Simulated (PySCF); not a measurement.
Gas-phase reaction: CHCl2 + 2 CH3Cl = 2 CH2Cl2 + CH3

Computed with PySCF and rigid-rotor harmonic-oscillator thermochemistry at 1 bar. † marks an energy on the PBE0/def2-TZVP geometry and frequencies; other levels use their own. MP2 and CCSD(T) freeze the core. 6-31G* has spherical d functions here. Open shells (unrestricted): CHCl2 (multiplicity 2), CH3 (multiplicity 2); the rest are closed-shell singlets. CHCl2: computed as isolated molecules; such fragments, hydroxides, amides, oligomers or adducts are transient or little studied in the gas. MP2 isn't extrapolated to the basis-set limit; its ΔH°(298 K) is 28.2 kJ in def2-SVP and 25.4 kJ in def2-TZVPP. CCSD(T) isn't extrapolated to the basis-set limit; its ΔH°(298 K) is 33.8 kJ in def2-SVP and 31.6 kJ in def2-TZVPP. The harmonic model lacks anharmonicity and excited electronic states, which grow with temperature; levels with a mode under 35 cm⁻¹ are left out.

ΔH° and ΔS° at 298 K: BLYP/def2-TZVP† 45 kJ, -15 J/K; CCSD(T)/def2-SVP† 34 kJ, -15 J/K; CCSD(T)/def2-TZVPP† 32 kJ, -15 J/K; HF/6-31G* 32 kJ, -11 J/K; HF/def2-TZVP† 26 kJ, -15 J/K; MP2/def2-SVP† 28 kJ, -15 J/K.

Problem. With the heat capacities included, give log10 K (1 bar) at 500, 800, 1000, 1400, 2000 K from BLYP/def2-TZVP†, CCSD(T)/def2-SVP†, CCSD(T)/def2-TZVPP†, HF/6-31G*, HF/def2-TZVP†, MP2/def2-SVP†.

Solution. 
```csv
T (K),BLYP/def2-TZVP†,CCSD(T)/def2-SVP†,CCSD(T)/def2-TZVPP†,HF/6-31G*,HF/def2-TZVP†,MP2/def2-SVP†
500,-5.5,-4.3,-4.1,-3.9,-3.5,-3.7
800,-3.6,-2.9,-2.7,-2.5,-2.4,-2.5
1000,-3.0,-2.4,-2.3,-2.0,-2.0,-2.1
1400,-2.3,-1.8,-1.7,-1.5,-1.5,-1.6
2000,-1.7,-1.4,-1.3,-1.1,-1.2,-1.3
```
